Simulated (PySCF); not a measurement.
Gas-phase reaction: CH₃CF₃ → CH₂CF₂ + H + F

Computed with PySCF (xtb for GFN2) and rigid-rotor harmonic-oscillator thermochemistry at 1 bar. † marks an energy on the PBE0/def2-TZVP geometry and frequencies; other levels use their own. MP2 and CCSD(T) freeze the core. Open shells (unrestricted): H (multiplicity 2), F (multiplicity 2, electronic degeneracy 6); the rest are closed-shell singlets. GFN2 has no spin-polarisation term. Spin-orbit splitting is ignored; it lowers the true energy and changes the entropy of F. MP2 isn't extrapolated to the basis-set limit; its ΔH°(298 K) is 694.1 kJ in def2-SVP and 706.5 kJ in def2-TZVPP. CCSD(T) isn't extrapolated to the basis-set limit; its ΔH°(298 K) is 678.3 kJ in def2-SVP and 688.8 kJ in def2-TZVPP. The harmonic model lacks anharmonicity and excited electronic states, which grow with temperature; levels with a mode under 35 cm⁻¹ are left out. Internal rotation in CH₃CF₃ is treated as a harmonic vibration of one conformer, which makes the entropy rough.

ΔH° and ΔS° at 298 K: CCSD(T)/def2-SVP† 678 kJ, 254 J/K; CCSD(T)/def2-TZVPP† 689 kJ, 254 J/K; GFN2-xTB 701 kJ, 250 J/K; M06-2X/def2-TZVP† 699 kJ, 254 J/K; MP2/def2-SVP† 694 kJ, 254 J/K.

Problem. With the heat capacities included, give log10 K (1 bar) at 500, 1400, 1800, 2000, 2500 K from CCSD(T)/def2-SVP†, CCSD(T)/def2-TZVPP†, GFN2-xTB, M06-2X/def2-TZVP†, MP2/def2-SVP†.

Solution. 
```json
[
 {"T (K)": "500", "CCSD(T)/def2-SVP†": "-57.5", "CCSD(T)/def2-TZVPP†": "-58.6", "GFN2-xTB": "-60.1", "M06-2X/def2-TZVP†": "-59.6", "MP2/def2-SVP†": "-59.1"},
 {"T (K)": "1400", "CCSD(T)/def2-SVP†": "-11.5", "CCSD(T)/def2-TZVPP†": "-11.9", "GFN2-xTB": "-12.6", "M06-2X/def2-TZVP†": "-12.3", "MP2/def2-SVP†": "-12.1"},
 {"T (K)": "1800", "CCSD(T)/def2-SVP†": "-5.8", "CCSD(T)/def2-TZVPP†": "-6.1", "GFN2-xTB": "-6.7", "M06-2X/def2-TZVP†": "-6.4", "MP2/def2-SVP†": "-6.3"},
 {"T (K)": "2000", "CCSD(T)/def2-SVP†": "-3.8", "CCSD(T)/def2-TZVPP†": "-4.1", "GFN2-xTB": "-4.7", "M06-2X/def2-TZVP†": "-4.4", "MP2/def2-SVP†": "-4.2"},
 {"T (K)": "2500", "CCSD(T)/def2-SVP†": "-0.3", "CCSD(T)/def2-TZVPP†": "-0.5", "GFN2-xTB": "-1.0", "M06-2X/def2-TZVP†": "-0.7", "MP2/def2-SVP†": "-0.6"}
]
```
